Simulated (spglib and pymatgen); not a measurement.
```yaml
crystal:
  lattice:
    - [12.14391, -2.11160, 0.00000]
    - [12.14391, 2.11160, 0.00000]
    - [-2.73350, 0.00000, 11.20739]
  atoms:
    - { symbol: Cs, position: [0.06800, 0.06800, 0.69950] }
    - { symbol: Cs, position: [0.93600, 0.93600, 0.30400] }
    - { symbol: Tb, position: [0.16530, 0.16530, 0.38890] }
    - { symbol: Tb, position: [0.83570, 0.83570, 0.61100] }
    - { symbol: Tb, position: [0.59190, 0.59190, 0.13590] }
    - { symbol: Tb, position: [0.40950, 0.40950, 0.86200] }
    - { symbol: Tb, position: [0.78570, 0.78570, 0.87000] }
    - { symbol: Tb, position: [0.21620, 0.21620, 0.13160] }
    - { symbol: Te, position: [0.66490, 0.66490, 0.94320] }
    - { symbol: Te, position: [0.33640, 0.33640, 0.05750] }
    - { symbol: Te, position: [0.00120, 0.00120, 0.99690] }
    - { symbol: Te, position: [0.76060, 0.76060, 0.33890] }
    - { symbol: Te, position: [0.57620, 0.57620, 0.40310] }
    - { symbol: Te, position: [0.42490, 0.42490, 0.59580] }
    - { symbol: Te, position: [0.24180, 0.24180, 0.66120] }
    - { symbol: N, position: [0.13830, 0.13830, 0.19480] }
    - { symbol: N, position: [0.86320, 0.86320, 0.80540] }
```

Q: Write the same structure as an XYZ file.

A: 
```xyz
17
Lattice="12.1439 -2.1116 0.0000 12.1439 2.1116 0.0000 -2.7335 0.0000 11.2074" Properties=species:S:1:pos:R:3 pbc="T T T"
Cs    -0.2605     0.0000     7.8396
Cs    21.9024     0.0000     3.4070
Tb     2.9517     0.0000     4.3586
Tb    18.6272     0.0000     6.8477
Tb    14.0045     0.0000     1.5231
Tb     7.5896     0.0000     9.6608
Tb    16.7048     0.0000     9.7504
Tb     4.8913     0.0000     1.4749
Te    13.5707     0.0000    10.5708
Te     8.0132     0.0000     0.6444
Te    -2.6959     0.0000    11.1727
Te    17.5469     0.0000     3.7982
Te    12.8928     0.0000     4.5177
Te     8.6913     0.0000     6.6774
Te     4.0654     0.0000     7.4103
N      2.8265     0.0000     2.1832
N     18.7637     0.0000     9.0264
```

Structure: Materials Project mp-646007, relaxed with DFT. Worked out with spglib and pymatgen to 0.01 Å.
